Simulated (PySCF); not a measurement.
Gas-phase reaction: GeCl2 + Br2 ⇌ GeBr2 + 2 Cl

Computed with PySCF and rigid-rotor harmonic-oscillator thermochemistry at 1 bar. † marks an energy on the PBE0/def2-TZVP geometry and frequencies; other levels use their own. CCSD(T) freezes the core. 6-31G* has spherical d functions here. Open shells (unrestricted): Cl (multiplicity 2, electronic degeneracy 6); the rest are closed-shell singlets. Spin-orbit splitting is ignored; it lowers the true energy and changes the entropy of Cl. B3LYP is the form with VWN-RPA correlation. Br, Ge: all electrons, no relativistic terms. CCSD(T) isn't extrapolated to the basis-set limit; its ΔH°(298 K) is 242.5 kJ in def2-SVP and 284.5 kJ in def2-TZVPP. The harmonic model lacks anharmonicity and excited electronic states, which grow with temperature; levels with a mode under 35 cm⁻¹ are left out. Soft modes under 120 cm⁻¹ make the harmonic entropy rough for GeBr2.

ΔH° and ΔS° at 298 K: B3LYP/6-31G* 277 kJ, 114 J/K; B3LYP/def2-TZVP† 295 kJ, 115 J/K; BLYP/def2-TZVP† 303 kJ, 115 J/K; CCSD(T)/def2-TZVPP† 285 kJ, 115 J/K.

With the heat capacities included, give log10 K (1 bar) at 500, 600, 800, 1400, 2500 K from B3LYP/6-31G*, B3LYP/def2-TZVP†, BLYP/def2-TZVP†, CCSD(T)/def2-TZVPP†.


```json
[
 {"T (K)": "500", "B3LYP/6-31G*": "-22.9", "B3LYP/def2-TZVP†": "-24.7", "BLYP/def2-TZVP†": "-25.7", "CCSD(T)/def2-TZVPP†": "-23.7"},
 {"T (K)": "600", "B3LYP/6-31G*": "-18.1", "B3LYP/def2-TZVP†": "-19.6", "BLYP/def2-TZVP†": "-20.4", "CCSD(T)/def2-TZVPP†": "-18.7"},
 {"T (K)": "800", "B3LYP/6-31G*": "-12.0", "B3LYP/def2-TZVP†": "-13.1", "BLYP/def2-TZVP†": "-13.7", "CCSD(T)/def2-TZVPP†": "-12.5"},
 {"T (K)": "1400", "B3LYP/6-31G*": "-4.2", "B3LYP/def2-TZVP†": "-4.8", "BLYP/def2-TZVP†": "-5.1", "CCSD(T)/def2-TZVPP†": "-4.4"},
 {"T (K)": "2500", "B3LYP/6-31G*": "0.5", "B3LYP/def2-TZVP†": "0.2", "BLYP/def2-TZVP†": "0.0", "CCSD(T)/def2-TZVPP†": "0.4"}
]
```
